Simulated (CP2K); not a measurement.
Input and output of a self-consistent single point for K5CuSb2 (R-3m, 8 atoms in the cell) (CP2K).

Method of the run: PBEsol, GPW, DZVP-MOLOPT-PBE-GTH basis, GTH-PBE potentials (POTENTIAL_UZH) in CP2K.

```xyz
8
Lattice="10.1091 0.0000 0.0000 8.3105 5.7558 0.0000 8.3105 2.5969 5.1367" Properties=species:S:1:pos:R:3 pbc="T T T"
K     13.3650     4.1764     2.5684
K      9.7477     3.0460     1.8732
K     16.9823     5.3067     3.2635
K      5.7948     1.8108     1.1136
K     20.9352     6.5419     4.0231
Cu     0.0000     0.0000     0.0000
Sb     2.3597     0.7374     0.4535
Sb    24.3703     7.6154     4.6832
```

Reference input (self-consistent single point, DFT PBEsol, GPW, DZVP-MOLOPT-PBE-GTH basis, GTH-PBE potentials (POTENTIAL_UZH)): CUTOFF = 600 Ry; REL_CUTOFF = 50 Ry; KPOINTS/SCHEME = MONKHORST-PACK 4 4 4; GAMMA_CENTERED = T; XC_FUNCTIONAL = PBE:PBESOL; K/BASIS_SET = DZVP-MOLOPT-PBE-GTH-q9; K/POTENTIAL = GTH-PBE-q9; Cu/BASIS_SET = DZVP-MOLOPT-PBE-GTH-q11; Cu/POTENTIAL = GTH-PBE-q11; Sb/BASIS_SET = DZVP-MOLOPT-PBE-GTH-q5; Sb/POTENTIAL = GTH-PBE-q5; METHOD = GPW. This run's input differs from it in these lines:

```diff
@@ -34,2 +34,6 @@
       &END MIXING
+      &SMEAR ON
+        METHOD FERMI_DIRAC
+        ELECTRONIC_TEMPERATURE [K] 3481.36
+      &END SMEAR
     &END SCF
```

Output (repeated stretches shortened):

```
 SCF WAVEFUNCTION OPTIMIZATION

  Step     Update method      Time    Convergence         Total energy    Change
     1 NoMix/Diag. 0.20E+00      -     0.91807144      -200.1183229145 -2.00E+02
     2 Broy./Diag. 0.20E+00      -     0.05304512      -198.5118171088  1.61E+00
     3 Broy./Diag. 0.20E+00      -     0.10030495      -199.2195625466 -7.08E-01
     4 Broy./Diag. 0.20E+00      -     0.08555577      -199.9357666729 -7.16E-01
     5 Broy./Diag. 0.20E+00      -     0.10722163      -199.0877883871  8.48E-01
     6 Broy./Diag. 0.20E+00      -     0.02998428      -199.8454342522 -7.58E-01
   [... 14 lines left out ...]
    21 Broy./Diag. 0.20E+00      -     0.00000081      -199.8015143718 -5.28E-06
    22 Broy./Diag. 0.20E+00      -     0.00000012      -199.8015109693  3.40E-06
    23 Broy./Diag. 0.20E+00      -     0.00000034      -199.8015090614  1.91E-06
    24 Broy./Diag. 0.20E+00      -     0.00000002      -199.8015081261  9.35E-07
  *** SCF run converged in    24 steps ***

  Overlap energy of the core charge distribution:               0.00000004571074
  Self energy of the core charge distribution:               -390.59089951886779
  Core Hamiltonian energy:                                     97.25765107798325
  Hartree energy:                                             125.25351033982091
  Exchange-correlation energy:                                -31.70473397234066
  Electronic entropic energy:                                  -0.01703609766223
  Fermi energy:                                                 0.13323907659298

  Total energy:                                              -199.80150812613249
  Total energy (extrapolated to T->0):                       -199.79299007730137

                     Mulliken Population Analysis

   [... lines left out ...]

 STRESS| Analytical stress tensor [bar]
 STRESS|                        x                   y                   z
 STRESS|      x       -4.50952804262E+03   2.26084791912E+02   1.39099316635E+02
 STRESS|      y        2.26084791912E+02  -5.16255436681E+03   4.34863137326E+01
 STRESS|      z        1.39099316635E+02   4.34863137326E+01  -5.20639793467E+03
 STRESS| 1/3 Trace                                            -4.95949344803E+03
```

The run converged in 24 iterations. Against the reference run the free energy falls by 15.3 meV/atom, the pressure goes from -0.67 to -0.50 GPa and the largest force goes from 0.017 to 0.025 eV/Å.

The starting cell comes from a database of computed structures (which also holds hypothetical and non-ambient phases and stackings), without a prior relaxation at this level. Its lattice was rescaled by a random factor within 2.5 % of one. Spin polarisation is off. Values carry the incompleteness of an atom-centred basis. The potentials were made for another functional than the one used. The run gives no clean gap (levels at the Fermi energy touch, overlap or are partly filled at this smearing), which alone does not show that the compound is a metal.

Cost on one core of a shared machine: roughly 6 min.
